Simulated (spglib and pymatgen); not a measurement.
Hf$_{4}$Co$_{4}$Si$_{7}$: one structure

This cell was written in a non-standard basis with a shifted origin.

```yaml
crystal:
  lattice:
    - [6.38601, -6.38601, -2.49950]
    - [19.15803, -6.38601, -2.49950]
    - [0.00000, 0.00000, 4.99899]
  atoms:
    - { symbol: Co, position: [0.62195, 0.40484, 0.97533] }
    - { symbol: Co, position: [0.91801, 0.10878, 0.47533] }
    - { symbol: Co, position: [0.80619, 0.81272, 0.77139] }
    - { symbol: Co, position: [0.80619, 0.81272, 0.27139] }
    - { symbol: Co, position: [0.51013, 0.10878, 0.27139] }
    - { symbol: Co, position: [0.62195, 0.40484, 0.47533] }
    - { symbol: Co, position: [0.51013, 0.10878, 0.77139] }
    - { symbol: Co, position: [0.91801, 0.10878, 0.97533] }
    - { symbol: Hf, position: [0.12346, 0.80565, 0.67649] }
    - { symbol: Hf, position: [0.98937, 0.60878, 0.51101] }
    - { symbol: Hf, position: [0.26467, 0.33348, 0.51101] }
    - { symbol: Hf, position: [0.30468, 0.41191, 0.07023] }
    - { symbol: Hf, position: [0.91094, 0.41191, 0.87336] }
    - { symbol: Hf, position: [0.16347, 0.88408, 0.23571] }
    - { symbol: Hf, position: [0.51720, 0.80565, 0.87336] }
    - { symbol: Hf, position: [0.43877, 0.60878, 0.23571] }
    - { symbol: Si, position: [0.12205, 0.20080, 0.87336] }
    - { symbol: Si, position: [0.41142, 0.91143, 0.37336] }
    - { symbol: Si, position: [0.87171, 0.02996, 0.66277] }
    - { symbol: Si, position: [0.55643, 0.18760, 0.08395] }
    - { symbol: Si, position: [0.71407, 0.60878, 0.62431] }
    - { symbol: Si, position: [0.71407, 0.60878, 0.12241] }
    - { symbol: Si, position: [0.13525, 0.60878, 0.08395] }
    - { symbol: Si, position: [0.30609, 0.01676, 0.87336] }
    - { symbol: Si, position: [0.80612, 0.91143, 0.07071] }
    - { symbol: Si, position: [0.62202, 0.30613, 0.67601] }
    - { symbol: Si, position: [0.93801, 0.20080, 0.28134] }
    - { symbol: Si, position: [0.29289, 0.60878, 0.66277] }
    - { symbol: Si, position: [0.49013, 0.01676, 0.46538] }
    - { symbol: Si, position: [0.01672, 0.30613, 0.37336] }
```

Question: Determine the space group and list the independent atoms.

Answer: Tetragonal, point group 4/mmm, Pearson symbol tI60; the primitive cell holds 30 atoms. Sites, in one of the equivalent choices of origin:

Space group I4/mmm (No. 139); a = b = 12.7720 Å, c = 4.9990 Å, α = β = γ = 90.00°

```csv
atom,site,symmetry,x,y,z
Hf,8h,m.2m,0.1377,0.1377,0.0000
Hf,8j,m2m.,0.0000,0.1969,0.5000
Co,16k,..2,0.1480,0.3520,0.2500
Si,8h,m.2m,0.2894,0.2894,0.0000
Si,8j,m2m.,0.0920,0.5000,0.0000
Si,4e,4mm,0.0000,0.0000,0.2510
Si,8i,m2m.,0.0000,0.3026,0.0000
```

Structure: Materials Project mp-976184, relaxed with DFT. Analysis: spglib and pymatgen, 0.01 Å.
